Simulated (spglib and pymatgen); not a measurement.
Tm$_{5}$In$_{4}$: a form to analyse

Space group P6₃/mcm (No. 193); a = b = 9.1243 Å, c = 6.5507 Å, α = β = 90.00°, γ = 120.00°

```csv
atom,site,symmetry,x,y,z
Tm,4d,3.2,0.3333,0.6667,0.0000
Tm,6g,m2m,0.2890,0.2890,0.2500
In,2b,-3.m,0.0000,0.0000,0.0000
In,6g,m2m,0.3727,0.3727,0.7500
```

Question: List the strongest reflections for Ag Kα radiation (λ = 0.560885 Å).

Answer: Simulated powder pattern, Ag Kα, λ = 0.560885 Å (kinematic, ideal powder, no thermal factors, no anomalous dispersion; the 30 strongest lines at most, above 1 %, up to 2θ = 30°):

| 2θ (°) | d (Å) | I/Imax (%) | hkl |
|---|---|---|---|
| 8.59 | 3.744 | 4.6 | (1 1 -2 1) |
| 9.82 | 3.275 | 6.2 | (0002) |
| 10.78 | 2.987 | 3.0 | (2 1 -3 0) |
| 11.85 | 2.718 | 30 | (2 1 -3 1) |
| 12.10 | 2.661 | 100 | (1 1 -2 2) |
| 12.22 | 2.634 | 87 | (3 0 -3 0) |
| 15.51 | 2.078 | 9.5 | (3 1 -4 1) |
| 15.71 | 2.053 | 3.6 | (3 0 -3 2) |
| 17.23 | 1.872 | 33 | (2 2 -4 2) |
| 18.31 | 1.763 | 9.5 | (2 1 -3 3) |
| 18.47 | 1.747 | 8.9 | (3 2 -5 1) |
| 18.72 | 1.724 | 2.3 | (4 1 -5 0) |
| 19.09 | 1.692 | 3.8 | (4 0 -4 2) |
| 19.72 | 1.638 | 11 | (0004) |
| 20.89 | 1.547 | 4.1 | (3 1 -4 3) |
| 21.18 | 1.526 | 28 | (4 1 -5 2) |
| 21.25 | 1.521 | 11 | (3 3 -6 0) |
| 22.21 | 1.456 | 11 | (4 2 -6 1) |
| 22.79 | 1.419 | 1.8 | (5 1 -6 0) |
| 23.20 | 1.395 | 4.6 | (3 2 -5 3) |
| 23.27 | 1.391 | 29 | (3 0 -3 4) |
| 23.33 | 1.387 | 12 | (5 1 -6 1) |
| 24.59 | 1.317 | 5.0 | (6 0 -6 0) |
| 26.30 | 1.233 | 6.3 | (4 2 -6 3) |
| 26.86 | 1.208 | 3.1 | (4 3 -7 2) |
| 27.04 | 1.200 | 2.9 | (2 1 -3 5) |
| 27.26 | 1.190 | 7.2 | (5 1 -6 3) |
| 27.38 | 1.185 | 2.3 | (6 1 -7 1) |
| 27.49 | 1.180 | 10 | (5 2 -7 2) |
| 29.15 | 1.114 | 7.9 | (3 3 -6 4) |

Structure: Materials Project mp-1208206, relaxed with DFT. By spglib and pymatgen, symprec 0.01 Å.
